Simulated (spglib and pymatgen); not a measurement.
Space group I4/mcm (No. 140); a = b = 7.518 Å, c = 13.390 Å, α = β = γ = 90.00°

```csv
atom,site,symmetry,x,y,z
Tm,4c,4/m..,0.0000,0.0000,0.0000
Tm,16l,..m,0.3442,0.1558,0.1323
Ni,8h,m.2m,0.1331,0.3669,0.0000
Bi,4a,422,0.0000,0.0000,0.2500
```

Do the factor-group analysis of the Γ-point phonons.

Point group 4/mmm, 16 atoms in the primitive cell, 48 modes. Γ = 3A1g + 3A2g + 2B1g + 3B2g + 5Eg + 2A1u + 5A2u + 3B1u + B2u + 8Eu. Acoustic: A2u + Eu. IR active: 4A2u + 7Eu. Raman active: 3A1g + 2B1g + 3B2g + 5Eg. Silent: 3A2g + 2A1u + 3B1u + B2u. (Labels as in phonopy's character tables, standard setting.)

Can this crystal be polar, piezoelectric or chiral, and how many independent tensor components has it?


```
Item                                                                                    Value
------------------------  -------------------------------------------------------------------
Point group                                                                             4/mmm
Centre of inversion                                                                       yes
Chiral (Sohncke) group                                                                     no
Spontaneous polarisation                                                            forbidden
Dielectric tensor                                       2 independent; non-zero ε11, ε22, ε33
Piezoelectric tensor                                                                 all zero
Elastic tensor            6 independent; non-zero C11, C12, C13, C22, C23, C33, C44, C55, C66
```

(Cartesian frame: a along x, b in the xy plane; Voigt indices.)

Coordinates from mp-1208016 of the Materials Project (computed, not measured). Analysis: spglib and pymatgen, 0.01 Å.
